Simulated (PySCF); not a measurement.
# From computed data to an observable: chemical shift, span and skew from a shielding tensor

Si(Cl)2(Br)(Me) (CH3BrCl2Si), SMILES C[Si](Cl)(Cl)Br. Atoms are numbered in the order given.

```xyz
8

C     -0.7929    -2.1227     0.0000
Si    -0.4854    -0.2917     0.0000
Cl    -1.3271     0.5780    -1.6701
Cl    -1.3271     0.5780     1.6701
Br     1.6926     0.1327     0.0000
H     -0.3457    -2.5798    -0.8960
H     -0.3457    -2.5798     0.8960
H     -1.8764    -2.3194     0.0000
```

The structure is a stationary point at TPSSh-D3(BJ)/def2-SVP.

GIAO shieldings from KT2/pcSseg-1 in PySCF, non-relativistic, no solvent. The symmetric part of the tensor of Si2 has the principal values 295.8, 302.5, 324.7 ppm. The same nucleus in TMS has σ = 361.9 ppm at this level (PySCF, at its B3LYP-D3(BJ)/def2-TZVP geometry). Without spin–orbit terms, shifts of atoms bonded to Cl or Br come out too high.

Task: Work out the isotropic shielding, the ²⁹Si shift against TMS, the span and the skew.

Result: 
σ(iso) = (σ11 + σ22 + σ33)/3 = 307.7 ppm. δ = σ(ref) − σ(iso) = 361.9 − (307.7) = 54.2 ppm.
Span Ω = σ33 − σ11 = 28.9 ppm. Skew κ = 3(σ(iso) − σ22)/Ω = 0.54. Tumbling in solution averages the tensor to δ; in a static solid the shielding alone would spread this spin-1/2 line over Ω.
